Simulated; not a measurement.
# CaSe2 (built on the sites of a database entry of BaO2): a soft mode frozen in, part 3 of 3

Wanted: the energy along a soft mode of CaSe2 (built on the sites of a database entry of BaO2) and the structure at the end.

DFT PBE+D3(BJ), scalar-relativistic, plane waves, PAW.

So far. Step 5 (Energy along the mode, all amplitudes (two of the runs …): The lowest of the steps tried is the last one, at 0.6 Å, 14.4 meV/atom below the parent; the bottom of the well need not coincide with a step. Step 7 (The new phase in its own primitive cell): The largest force component left is 0.87 meV/Å and the pressure is -0.001 GPa, within the tolerances set. The cell now holds 25.28 Å³/atom. The relaxed cell has a, b, c = 3.896, 9.928, 3.922 Å (conventional setting).

The structure was built from a prototype and need not be the compound's stable phase.

## 8. Modes of the new phase, k-mesh 8×4×8

A relaxed structure may still be a saddle point, so its zone-centre modes are computed. No field response is asked, since the mesh shows no gap.

The input, input.yaml:

```yaml
crystal:
  lattice:
    - [3.8955817136, 0.0, 0.0]
    - [0.0, 9.9278718468, 0.0]
    - [0.0, 0.0, 3.9222347604]
  atoms:
    - { symbol: Ca, position: [0.5, 0.5, 0.392642008] }
    - { symbol: Ca, position: [0.0, 0.0, 0.607357992] }
    - { symbol: Se, position: [0.5, 0.1250862641, 0.1029707132] }
    - { symbol: Se, position: [0.0, 0.6250862641, 0.8970292868] }
    - { symbol: Se, position: [0.0, 0.3749137359, 0.8970292868] }
    - { symbol: Se, position: [0.5, 0.8749137359, 0.1029707132] }
kpoints:
  mp_grid: { grid: [8, 4, 8] }
hamiltonian:
  xc: pbe
  dispersion: d3bj
scf:
  occupations: { method: gaussian, width: 0.01 }
output:
  eigenvalues: true
phonons:
  method: dfpt
```

Launch:

```sh
$ dft run input.yaml --threads 4 --pin off --max-ram 7168MiB --backend cpu --events-out ev --progress --plain --runs-dir out
```

Numbers of over 12 decimals in the logs are rounded to 6 here.

The log of the run:

```text
zone centre: on kpoints.mp_grid the ground state, and the responses unless they are solved on pairs of k-points, stand on 90 of the mesh's 256 k-points, reduced under 2 symmetry operations, with k and −k counted as one. Each operation leaves every solved displacement unchanged or reverses it
[...]
Crystal: 6 atoms, lattice volume = 151.692 Å³
Basis set: ecut = 420 eV, 2985 PW (Γ), exchange–correlation on 60×144×54 points (8 copies of the dense FFT grid, shifted against one another)
Bands: 51, of which v1, the nominal top of the filled ones, is band 42 counted from 1 (41 counted from 0)
Symmetry: 8 space group operations
k-points: 90 of 256 (irreducible under 2 space group operations, time reversal used)
[...]
SCF iter   1: F=—  HF=-25519.148593 eV  |F-HF|=—  |Δ(HF+E_count)|=         —  Δρ=2.31e-3  dr2=1.44e-2  ethr=1.77e-3  ⟨swp⟩=8.7  Hψ=20322  notcnv=0  defer=3
[...]
SCF iter  10: F=-25519.146275 eV  HF=-25519.146275 eV  |F-HF|=7.28e-12  |Δ(HF+E_count)|=  1.82e-11  Δρ=3.27e-8  dr2=2.00e-12  ethr=1.00e-12  ⟨swp⟩=10.2  Hψ=24008  notcnv=0
SCF 1 converged in 10 iterations: F = -25519.146275 eV  dr2 = 2.00e-12
[...]
DFPT response loops at Γ: preconditioner auto → Kerker (q_TF=auto, 2.472 Å⁻¹) (partly filled bands, converged f_vac=0.048); β = 1.00, the filter's whole step (`scf.mixing.beta` (0.50) is not read by the response loops under this deck's `scf.mixing.preconditioner`; to damp them name `kerker` or `kerker_dos`, under which they read `scf.mixing.beta`, and type it under 1.00, their step now; both keys bind the ground state too); Broyden in place of MSR1
SCF converged after 10 iterations
Free energy (F): -25519.146275 eV
[...]
Internal energy: -25519.146275 eV  (E = F + TS)
E sigma→0 (E₀):  -25519.146275 eV
Entropy (-TS):   -0.000000 eV (-0.000 meV/atom)
Fermi energy:    8.620221 eV
[...]
--- Band table (eV; the first three rows and the last of 90) ---
  k-point 0: bands = [... 38 lower, 6.8574, 7.2717, 7.4931, 8.1830, 8.4382, 9.5804, 9.6292, 10.6520, ... 5 higher]
  k-point 1: bands = [... 38 lower, 6.8052, 6.9337, 7.3611, 8.2540, 8.5917, 9.9048, 10.0504, 10.5694, ... 5 higher]
  k-point 2: bands = [... 38 lower, 6.2452, 6.9623, 7.1363, 8.4394, 8.7866, 10.3843, 10.6011, 10.6903, ... 5 higher]
  k-point 89: bands = [... 38 lower, 5.7948, 5.7948, 6.3815, 6.3815, 9.4878, 9.4878, 11.7900, 11.7900, ... 5 higher]
--- Phonons (Γ-DFPT): 6 representative perturbations + reference, on 90 of 256 k-points (Σ response iterations 19) ---
  k mesh reduced under 2 symmetry operations, with k and −k counted as one. Each operation leaves every solved displacement unchanged or reverses it
  ASR residual: 4.781e-5 → 0.000e0 eV/Å²; symmetrization residual: 7.034e-6 eV/Å²
[...]
ASR residual per site (eV/Å²): 4.78e-5 4.78e-5 3.88e-5 3.88e-5 3.88e-5 3.88e-5
  Γ frequencies (cm⁻¹): -33.33 0.00 0.00 0.00 28.36 28.40 33.78 64.57 73.53 84.89 136.39 142.76 159.54 160.88 167.54 168.06 230.35 237.96
  non-analytic LO–TO correction: not included (Born effective charges unavailable; polar crystals: no LO–TO splitting at Γ)
```

Run time: 4.3 min. Hardware: 4 threads of Arm Neoverse N1, shared host; peak memory 2.3 GiB.

Numbers from this step:

* sum-rule residual before enforcement: 4.78e-5 eV/Å²
* point group: mmm
* highest optical mode at the zone centre (no LO-TO term): 238.0 cm⁻¹
* lowest optical zone-centre mode: -33.33 cm⁻¹

Without the LO-TO term. Patterns of degenerate modes are one choice out of their space. Modes at Γ, with each element's share of the kinetic energy (negative means imaginary):

```csv
mode,frequency (cm⁻¹),symmetry,Ca %,Se %
1,-33.3,B2g,17,83
2,0.0,acoustic,20,80
3,0.0,acoustic,20,80
4,0.0,acoustic,20,80
5,28.4,not assigned,0,100
6,28.4,not assigned,21,79
7,33.8,Au,0,100
8,64.6,B2u,2,98
9,73.5,B3g,7,93
10,84.9,B3g,8,92
11,136.4,B2u,77,23
12,142.8,B3g,86,14
13,159.5,B3u,80,20
14,160.9,B2g,83,17
15,167.5,Ag,78,22
16,168.1,B1u,80,20
17,230.3,Ag,0,100
18,238.0,B1u,0,100
```

Displacements in mode 1 (-33.3 cm⁻¹), the largest set to 1:
```
Ca1 -0.90  0.00  0.00
Ca2  0.90  0.00  0.00
Se3  1.00  0.00  0.00
Se4 -1.00  0.00  0.00
Se5 -1.00  0.00  0.00
Se6  1.00  0.00  0.00
```

Displacements in mode 15 (167.5 cm⁻¹), the largest set to 1:
```
Ca1  0.00  0.00 -1.00
Ca2  0.00  0.00  1.00
Se3  0.00  0.05 -0.26
Se4  0.00  0.05  0.26
Se5  0.00 -0.05  0.26
Se6  0.00 -0.05 -0.26
```

Before it was imposed, the acoustic sum rule was missed by 4.8e-5 eV/Å². Small misses are needed for a sound result but don't prove that mesh and cutoff are converged. The lowest optical mode is imaginary, 33.3i cm⁻¹, so the energy falls along it.

## 9. Summary of results

| Quantity | Value |
| --- | --- |
| unstable mode of the parent | q = (-0.5, -0.5, -0.5), 34i cm⁻¹ |
| depth at the lowest point sampled | 14.4 meV/atom |
| largest atomic shift at that point | 0.6 Å |
| space group reached (within 0.01 Å) | Pmmn |
| energy gained over the parent (first relaxation, on the mesh of the frozen mode) | 16.0 meV/atom |
| volume per atom, phase reached | 25.3 Å³ |
| lowest optical zone-centre mode, phase reached | -33.3 cm⁻¹ |
| highest optical mode at the zone centre (no LO-TO term), phase reached | 238 cm⁻¹ |

What this shows: Along this mode the structure falls into Pmmn, 16.0 meV/atom below the parent. At the parent's cell the well is 14.40 meV/atom deep on the steps tried, with its lowest point at a shift of 0.6 Å. That is the last step tried, so the steps alone don't bracket the bottom of the well. Relaxing atoms and cell changes the gain by +1.61 meV/atom against the lowest step (energies at zero smearing). The new phase still has an imaginary mode at the zone centre of its cell, so it is a saddle point on the way to a lower structure. Of the 3 patterns followed to their end from this parent, this one ends 89.8 meV/atom above the lowest, C2/c. Each path keeps the symmetry of its pattern, so a lower phase may lie along a pattern not tried. The q mesh stands for a supercell only 7.8 Å across, so branches between the solved wavevectors are rough. With no gap, or one that is small against the smearing, the frequencies hang on the k mesh and the smearing, most of all near Kohn anomalies. The program warns that the interpolation holds no quadrupole term, so branches close to Γ can be off in this crystal. A semilocal functional can close a gap that the real compound would have, so the metallic treatment may be an artefact of the level. In the phonons the program treats the change of the C6 weights of the dispersion term with coordination only in part. The starting cell was built on a prototype and not taken from a measurement, so the phase need not exist.

[Logs are printed without paths, hosts, clocks, repeated set-up lines and the standing remarks that a program may print on its own settings, such as how far it seeks lower states.]

[Hosts, paths, dates, database ids (printed as entryN), source tags and the programs' standing remarks are cut or masked in the printed files.]
